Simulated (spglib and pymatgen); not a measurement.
Simulated powder pattern, Fe Kα, λ = 1.93735 Å (kinematic, ideal powder, no thermal factors, no anomalous dispersion; the 14 strongest lines at most, above 1 %, up to 2θ = 90°):

```tsv
2θ (°)	I/Imax (%)
19.59	44
31.10	73
34.23	28
34.35	53
46.92	41
47.01	100
51.33	73
53.44	43
53.58	41
53.66	42
63.13	36
63.26	34
63.33	32
64.85	28
```

Q: Pick the candidate that matches the pattern.
A) TiGeIr, Ima2 (No. 46), a = 7.4515 Å, b = 11.0026 Å, c = 6.4479 Å, α = β = γ = 90.00°
B) TiGeOs, Ima2 (No. 46), a = 7.2263 Å, b = 11.3516 Å, c = 6.5830 Å, α = β = γ = 90.00°
C) Lu4Ge6Os7, Im-3m (No. 229), a = b = c = 8.2489 Å, α = β = γ = 90.00°
D) TiFeGe, Ima2 (No. 46), a = 7.0981 Å, b = 10.9863 Å, c = 6.4064 Å, α = β = γ = 90.00°

A: B, TiGeOs, Ima2 (No. 46), a = 7.2263 Å, b = 11.3516 Å, c = 6.5830 Å, α = β = γ = 90.00°

Other candidates: TiGeIr, DFT-relaxed, Materials Project mp-1105606; TiFeGe, DFT-relaxed, Materials Project mp-1208403; Lu4Ge6Os7, DFT-relaxed, Materials Project mp-1188811.

Structure: Materials Project mp-1208195, relaxed with DFT. Analysis: spglib and pymatgen, 0.01 Å.
